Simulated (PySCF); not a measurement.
Gas-phase reaction: 3 CH2NH + C4H10 (isobutane) ⇌ 3 CH3NH2 + 2 C2H2 (acetylene)

Method: PySCF energies (xtb for GFN2) plus ideal-gas RRHO corrections (1 bar). † marks an energy on the PBE0/def2-TZVP geometry and frequencies; other levels use their own. All species are closed-shell singlets. B3LYP is the form with VWN-RPA correlation. CH2NH: computed as isolated molecules; such fragments, hydroxides, amides, oligomers or adducts are transient or little studied in the gas. The harmonic model lacks anharmonicity and excited electronic states, which grow with temperature; levels with a mode under 35 cm⁻¹ are left out. Internal rotation in C4H10 (isobutane), CH3NH2 is treated as a harmonic vibration of one conformer, which makes the entropy rough.

ΔH° and ΔS° at 298 K: B3LYP/def2-TZVP† 265 kJ, 148 J/K; GFN2-xTB 253 kJ, 146 J/K; HF/def2-TZVP† 258 kJ, 148 J/K; M06-2X/def2-TZVP† 262 kJ, 148 J/K; PBE0/def2-SVP† 325 kJ, 148 J/K.

**Question.** With the heat capacities included, give log10 K (1 bar) at 600, 1200, 1600, 2000, 2500 K from B3LYP/def2-TZVP†, GFN2-xTB, HF/def2-TZVP†, M06-2X/def2-TZVP†, PBE0/def2-SVP†.

**Answer.** 
```tsv
T (K)	B3LYP/def2-TZVP†	GFN2-xTB	HF/def2-TZVP†	M06-2X/def2-TZVP†	PBE0/def2-SVP†
600	-15.2	-14.2	-14.5	-14.9	-20.4
1200	-3.3	-2.9	-3.0	-3.2	-5.9
1600	-0.4	-0.1	-0.1	-0.2	-2.3
2000	1.4	1.6	1.6	1.5	-0.2
2500	2.8	2.9	2.9	2.8	1.5
```
